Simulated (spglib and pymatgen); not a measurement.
# Nb2SnC in P6₃/mmc

Space group P6₃/mmc (No. 194); a = 3.283 Å, b = 3.283 Å, c = 13.769 Å, α = 90.00°, β = 90.00°, γ = 120.00°

| atom | site | symmetry | x | y | z |
|---|---|---|---|---|---|
| Nb | 4f | 3m. | 0.3333 | 0.6667 | 0.0833 |
| Sn | 2d | -6m2 | 0.6667 | 0.3333 | 0.2500 |
| C | 2a | -3m. | 0.0000 | 0.0000 | 0.0000 |

**Question.** Do the factor-group analysis of the Γ-point phonons.

**Answer.** Point group 6/mmm, 8 atoms in the primitive cell, 24 modes. Γ = A1g + 2B1g + E1g + 2E2g + 3A2u + 2B2u + 3E1u + 2E2u. Acoustic: A2u + E1u. IR active: 2A2u + 2E1u. Raman active: A1g + E1g + 2E2g. Silent: 2B1g + 2B2u + 2E2u. (Labels as in phonopy's character tables, standard setting.)

Coordinates from mp-5443 of the Materials Project (computed, not measured). (spglib and pymatgen; tolerance 0.01 Å.)
